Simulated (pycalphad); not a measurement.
Computed with pycalphad from the COST 507 light-alloy database (1999), at 1 atm. No gas phase is included, though pure Mn would boil below 2400 K. These are 1990s assessments: newer ones move some temperatures and phases. Kinetics are ignored, which matters at the lower temperatures.

**Question.** How does the equilibrium phase assembly of Mn-6.88Cr (at.%) change on cooling from 2400 K to 525 K?

**Answer.** 
```
T (K)   phases above  phases below
------  ------------  ------------
1532.6        liquid  bcc + liquid
1529.4  bcc + liquid           bcc
1350.3           bcc    bcc + β-Mn
1331.0    bcc + β-Mn          β-Mn
1136.2          β-Mn  β-Mn + SIGMA
1117.4  β-Mn + SIGMA   α-Mn + β-Mn
1085.3   α-Mn + β-Mn          α-Mn
571.0           α-Mn  α-Mn + SIGMA
```
Changes were sought between steps of 75 K, so a narrower field can be missed.

Database names, with the compositions (at.%) that they take in these runs: SIGMA: Mn 76-81 Cr 19-24.
